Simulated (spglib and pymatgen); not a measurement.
```yaml
crystal:
  lattice:
    - [7.42693, 0.00000, 0.00000]
    - [0.00000, 5.62253, 0.00000]
    - [0.00000, 0.00000, 9.77676]
  atoms:
    - { symbol: K, position: [0.65755, 0.25000, 0.91840] }
    - { symbol: K, position: [0.34245, 0.75000, 0.08160] }
    - { symbol: K, position: [0.84245, 0.75000, 0.41840] }
    - { symbol: K, position: [0.15755, 0.25000, 0.58160] }
    - { symbol: Eu, position: [0.50287, 0.25000, 0.30510] }
    - { symbol: Eu, position: [0.49713, 0.75000, 0.69490] }
    - { symbol: Eu, position: [0.99713, 0.75000, 0.80510] }
    - { symbol: Eu, position: [0.00287, 0.25000, 0.19490] }
    - { symbol: P, position: [0.22490, 0.25000, 0.91511] }
    - { symbol: P, position: [0.77510, 0.75000, 0.08489] }
    - { symbol: P, position: [0.27510, 0.75000, 0.41511] }
    - { symbol: P, position: [0.72490, 0.25000, 0.58489] }
    - { symbol: O, position: [0.80810, 0.25000, 0.43763] }
    - { symbol: O, position: [0.19190, 0.75000, 0.56237] }
    - { symbol: O, position: [0.69190, 0.75000, 0.93763] }
    - { symbol: O, position: [0.30810, 0.25000, 0.06237] }
    - { symbol: O, position: [0.51631, 0.25000, 0.57290] }
    - { symbol: O, position: [0.48369, 0.75000, 0.42710] }
    - { symbol: O, position: [0.98369, 0.75000, 0.07290] }
    - { symbol: O, position: [0.01631, 0.25000, 0.92710] }
    - { symbol: O, position: [0.28625, 0.02221, 0.83660] }
    - { symbol: O, position: [0.71375, 0.97779, 0.16340] }
    - { symbol: O, position: [0.21375, 0.97779, 0.33660] }
    - { symbol: O, position: [0.78625, 0.02221, 0.66340] }
    - { symbol: O, position: [0.78625, 0.47779, 0.66340] }
    - { symbol: O, position: [0.21375, 0.52221, 0.33660] }
    - { symbol: O, position: [0.71375, 0.52221, 0.16340] }
    - { symbol: O, position: [0.28625, 0.47779, 0.83660] }
```

Problem. Give it as an XYZ file.

Solution. 
```xyz
28
Lattice="7.4269 0.0000 0.0000 0.0000 5.6225 0.0000 0.0000 0.0000 9.7768" Properties=species:S:1:pos:R:3 pbc="T T T"
K      4.8836     1.4056     8.9790
K      2.5434     4.2169     0.7978
K      6.2568     4.2169     4.0906
K      1.1701     1.4056     5.6862
Eu     3.7348     1.4056     2.9829
Eu     3.6921     4.2169     6.7939
Eu     7.4056     4.2169     7.8713
Eu     0.0213     1.4056     1.9055
P      1.6703     1.4056     8.9468
P      5.7566     4.2169     0.8299
P      2.0431     4.2169     4.0584
P      5.3838     1.4056     5.7183
O      6.0017     1.4056     4.2786
O      1.4252     4.2169     5.4982
O      5.1387     4.2169     9.1670
O      2.2882     1.4056     0.6098
O      3.8346     1.4056     5.6011
O      3.5923     4.2169     4.1757
O      7.3058     4.2169     0.7127
O      0.1211     1.4056     9.0640
O      2.1260     0.1249     8.1792
O      5.3010     5.4977     1.5975
O      1.5875     5.4977     3.2909
O      5.8394     0.1249     6.4859
O      5.8394     2.6864     6.4859
O      1.5875     2.9361     3.2909
O      5.3010     2.9361     1.5975
O      2.1260     2.6864     8.1792
```

Coordinates from mp-18045 of the Materials Project (computed, not measured). (spglib and pymatgen; tolerance 0.01 Å.)
